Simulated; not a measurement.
# Sensitivity of a calculation on CuW2 (P1, 6 atoms in the cell) to its settings

```
CELL_PARAMETERS angstrom
      0.00000     3.92455     3.92455
      3.92455     0.00000     3.92455
      3.92455     3.92455     0.00000
ATOMIC_POSITIONS crystal
  W  0.12068 0.13029 0.12568
  W  0.62608 0.12058 0.12671
  W  0.12669 0.61572 0.12485
  W  0.12635 0.13022 0.61866
  Cu 0.74986 0.74880 0.75280
  Cu 0.50034 0.50439 0.50130
```

Base run A: PBE, harder PAW files (source: dft), self-consistent single point.

Its settings: basis.ecutwfc = 760 eV; kpoints.mp_grid.grid = 3 3 3; hamiltonian.xc = pbe; hamiltonian.pseudopotentials = {kind: paw, source: dft}; scf.occupations.method = cold; scf.occupations.width = 0.1 eV.

The starting cell was generated: these elements placed on a structure prototype, without a prior relaxation; it need not be a known phase or ordering of this composition. Its atoms were displaced at random. Spin polarisation is off. In the base run, with a pressure of about -23 GPa the cell is away from its equilibrium volume at this level. The program's pressure includes its estimate of the finite-basis (Pulay) stress. Without a gap this mesh is coarse (it stands for a supercell whose shortest vector is 17 Å).

ΔF is the free energy per atom less that of run A. 

Runs:
- B: kpoints.mp_grid.grid: 3 3 3 → 2 2 2
- C: crystal.symmetry.detect: default → false
- D: scf.occupations.method: cold → methfessel_paxton; scf.occupations.width: 0.1 eV → 0.2 eV
- E: scf.algorithm: default → direct_min
- F: scf.mixing.algorithm: default (the program chose MSR1) → broyden; scf.mixing.beta: default → 0.2
- G: scf.mixing.algorithm: default (the program chose MSR1) → broyden

```tsv
run	ΔF (meV/atom)	pressure (GPa)	largest force (eV/Å)	k-points
A	0.00	-22.72	0.474	14
B	79.4	-21.79	0.332	8
C	0.00	-22.72	0.474	14
D	-3.3	-22.81	0.462	14
E	0.00	-22.72	0.474	14
F	0.00	-22.72	0.474	14
G	0.00	-22.72	0.474	14
```

Run B against A: The free energy rises by 79.4 meV/atom, the pressure goes from -22.72 to -21.79 GPa and the largest force goes from 0.474 to 0.332 eV/Å.

Run D against A: The free energy goes down by 3.3 meV/atom, the pressure hardly changes (-22.72 to -22.81 GPa) and the largest force goes from 0.474 to 0.462 eV/Å.

Keys are those of the program.
